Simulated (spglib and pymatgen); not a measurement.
Space group Fm-3m (No. 225); a = b = c = 10.5739 Å, α = β = γ = 90.00°

```json
[
 {"atom": "Co", "site": "4a", "symmetry": "m-3m", "x": "0.0000", "y": "0.0000", "z": "0.0000"},
 {"atom": "Co", "site": "32f", "symmetry": ".3m", "x": "0.3854", "y": "0.3854", "z": "0.3854"},
 {"atom": "Co", "site": "48h", "symmetry": "m.m2", "x": "0.0000", "y": "0.1674", "z": "0.1674"},
 {"atom": "Sn", "site": "8c", "symmetry": "-43m", "x": "0.2500", "y": "0.2500", "z": "0.2500"},
 {"atom": "B", "site": "24e", "symmetry": "4m.m", "x": "0.0000", "y": "0.0000", "z": "0.2760"}
]
```

Question: Decompose the zone-centre vibrations into irreducible representations and say which are IR or Raman active.

Answer: Point group m-3m, 29 atoms in the primitive cell, 87 modes. Γ = 3A1g + A2g + 4Eg + 4T1g + 6T2g + 2A2u + 2Eu + 9T1u + 4T2u. Acoustic: T1u. IR active: 8T1u. Raman active: 3A1g + 4Eg + 6T2g. Silent: A2g + 4T1g + 2A2u + 2Eu + 4T2u. (Labels as in phonopy's character tables, standard setting.)

The structure is the DFT-relaxed one (GGA, GGA+U or r2SCAN) of Materials Project entry mp-542739. By spglib and pymatgen, symprec 0.01 Å.
